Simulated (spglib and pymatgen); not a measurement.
```cif
data_F6HfK2
_chemical_formula_sum 'K2 Hf1 F6'
_space_group_name_H-M_alt 'P-62m'
_space_group_IT_number 189
_space_group_name_Hall 'P -6 -2'
_cell_length_a 6.52045
_cell_length_b 6.52045
_cell_length_c 3.50025
_cell_angle_alpha 90.000
_cell_angle_beta 90.000
_cell_angle_gamma 120.000
loop_
_atom_site_label
_atom_site_type_symbol
_atom_site_symmetry_multiplicity
_atom_site_Wyckoff_symbol
_atom_site_fract_x
_atom_site_fract_y
_atom_site_fract_z
_atom_site_occupancy
K1 K 2 d 0.33333 0.66667 0.50000 1
Hf1 Hf 1 a 0.00000 0.00000 0.00000 1
F1 F 3 g 0.78364 0.78364 0.50000 1
F2 F 3 f 0.31820 0.31820 0.00000 1
```

Do the factor-group analysis of the Γ-point phonons.

Point group -6m2, 9 atoms in the primitive cell, 27 modes. Γ = 2A1' + 2A2' + 7E' + A1'' + 4A2'' + 2E''. Acoustic: E' + A2''. IR active: 6E' + 3A2''. Raman active: 2A1' + 6E' + 2E''. Silent: 2A2' + A1''. (Labels as in phonopy's character tables, standard setting.)

State what symmetry allows for the dielectric, piezoelectric and elastic tensors.


- Point group = -6m2
- Centre of inversion = no
- Chiral (Sohncke) group = no
- Spontaneous polarisation = forbidden
- Dielectric tensor = 2 independent; non-zero ε11, ε22, ε33
- Piezoelectric tensor = 1 independent; non-zero d11, d12, d26
- Elastic tensor = 5 independent; non-zero C11, C12, C13, C22, C23, C33, C44, C55, C66

(Cartesian frame: a along x, b in the xy plane; Voigt indices.)

The structure is the DFT-relaxed one (GGA, GGA+U or r2SCAN) of Materials Project entry mp-8415. Worked out with spglib and pymatgen to 0.01 Å.
